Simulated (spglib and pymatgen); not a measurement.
Here is the system:

```yaml
crystal:
  lattice:
    - [10.71852, 0.00000, 0.00000]
    - [0.00000, 7.26361, 0.00000]
    - [0.00000, 0.00000, 6.55630]
  atoms:
    - { symbol: K, position: [0.17118, 0.99661, 0.53448] }
    - { symbol: K, position: [0.82882, 0.00339, 0.46552] }
    - { symbol: K, position: [0.32882, 0.00339, 0.03448] }
    - { symbol: K, position: [0.67118, 0.99661, 0.96552] }
    - { symbol: K, position: [0.67118, 0.50339, 0.96552] }
    - { symbol: K, position: [0.32882, 0.49661, 0.03448] }
    - { symbol: K, position: [0.82882, 0.49661, 0.46552] }
    - { symbol: K, position: [0.17118, 0.50339, 0.53448] }
    - { symbol: Tb, position: [0.49719, 0.25000, 0.56603] }
    - { symbol: Tb, position: [0.50281, 0.75000, 0.43397] }
    - { symbol: Tb, position: [0.00281, 0.75000, 0.06603] }
    - { symbol: Tb, position: [0.99719, 0.25000, 0.93397] }
    - { symbol: F, position: [0.19528, 0.25000, 0.83603] }
    - { symbol: F, position: [0.80472, 0.75000, 0.16397] }
    - { symbol: F, position: [0.30472, 0.75000, 0.33603] }
    - { symbol: F, position: [0.69528, 0.25000, 0.66397] }
    - { symbol: F, position: [0.33197, 0.25000, 0.36666] }
    - { symbol: F, position: [0.66803, 0.75000, 0.63334] }
    - { symbol: F, position: [0.16803, 0.75000, 0.86666] }
    - { symbol: F, position: [0.83197, 0.25000, 0.13334] }
    - { symbol: F, position: [0.48849, 0.25000, 0.90038] }
    - { symbol: F, position: [0.51151, 0.75000, 0.09962] }
    - { symbol: F, position: [0.01151, 0.75000, 0.40038] }
    - { symbol: F, position: [0.98849, 0.25000, 0.59962] }
    - { symbol: F, position: [0.42239, 0.53471, 0.64809] }
    - { symbol: F, position: [0.57761, 0.46529, 0.35191] }
    - { symbol: F, position: [0.07761, 0.46529, 0.14809] }
    - { symbol: F, position: [0.92239, 0.53471, 0.85191] }
    - { symbol: F, position: [0.92239, 0.96529, 0.85191] }
    - { symbol: F, position: [0.07761, 0.03471, 0.14809] }
    - { symbol: F, position: [0.57761, 0.03471, 0.35191] }
    - { symbol: F, position: [0.42239, 0.96529, 0.64809] }
```

Problem. Find the space group, the conventional cell and the occupied Wyckoff positions.

Solution. Orthorhombic, point group mmm, Pearson symbol oP32; the primitive cell holds 32 atoms. Sites, in one of the equivalent choices of origin:

Space group Pnma (No. 62); a = 10.7185 Å, b = 7.2636 Å, c = 6.5563 Å, α = β = γ = 90.00°

| atom | site | symmetry | x | y | z |
|---|---|---|---|---|---|
| K | 8d | 1 | 0.3288 | 0.0034 | 0.0345 |
| Tb | 4c | .m. | 0.0028 | 0.7500 | 0.0660 |
| F | 4c | .m. | 0.1953 | 0.2500 | 0.8360 |
| F | 4c | .m. | 0.3320 | 0.2500 | 0.3667 |
| F | 4c | .m. | 0.0115 | 0.7500 | 0.4004 |
| F | 8d | 1 | 0.0776 | 0.0347 | 0.1481 |

Structure: Materials Project mp-1211691, relaxed with DFT. (spglib and pymatgen; tolerance 0.01 Å.)
